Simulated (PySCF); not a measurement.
Gas-phase reaction: NH3 ⇌ NH + H2

Energies from PySCF, thermal terms from the rigid-rotor harmonic-oscillator model, ideal gas at 1 bar. The comparison is the NASA 1993 polynomial table, which mixes measured and estimated data. † marks an energy on the PBE0/def2-TZVP geometry and frequencies; other levels use their own. 6-31G* has spherical d functions here. Open shells (unrestricted): NH (multiplicity 3); the rest are closed-shell singlets. B3LYP is the form with VWN-RPA correlation. The table's entry may be an old estimate for NH (not checked at source).

B3LYP/6-31G* gives ΔH°(298 K) = 366.3 kJ.

### Question
What does PBE0/def2-SVP† give, and where does the table lie?

### Answer
PBE0/def2-SVP†: 397.5 kJ. Table: 403.0 kJ.
